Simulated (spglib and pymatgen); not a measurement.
Space group P2₁/c (No. 14); a = 5.8070 Å, b = 5.8827 Å, c = 10.1165 Å, α = γ = 90.00°, β = 124.56°

```
atom  site  symmetry       x       y       z
----  ----  --------  ------  ------  ------
Sr      4e         1  0.2438  0.0367  0.2481
Er      2b        -1  0.5000  0.5000  0.5000
Mo      2c        -1  0.0000  0.0000  0.5000
O       4e         1  0.3131  0.4778  0.2388
O       4e         1  0.1557  0.2819  0.4590
O       4e         1  0.7636  0.3083  0.0354
```

Q: Generate every atomic position in the conventional cell.

A: 20 atoms, in fractional coordinates:

```tsv
atom	x	y	z
Sr	0.2438	0.0367	0.2481
Sr	0.2438	0.4633	0.7481
Sr	0.7562	0.5367	0.2519
Sr	0.7562	0.9633	0.7519
Er	0.5000	0.0000	0.0000
Er	0.5000	0.5000	0.5000
Mo	0.0000	0.0000	0.5000
Mo	0.0000	0.5000	0.0000
O	0.3131	0.0222	0.7388
O	0.3131	0.4778	0.2388
O	0.6869	0.5222	0.7612
O	0.6869	0.9778	0.2612
O	0.1557	0.2181	0.9590
O	0.1557	0.2819	0.4590
O	0.8443	0.7181	0.5410
O	0.8443	0.7819	0.0410
O	0.2364	0.6917	0.9646
O	0.2364	0.8083	0.4646
O	0.7636	0.1917	0.5354
O	0.7636	0.3083	0.0354
```

Coordinates from mp-18744 of the Materials Project (computed, not measured). Worked out with spglib and pymatgen to 0.01 Å.
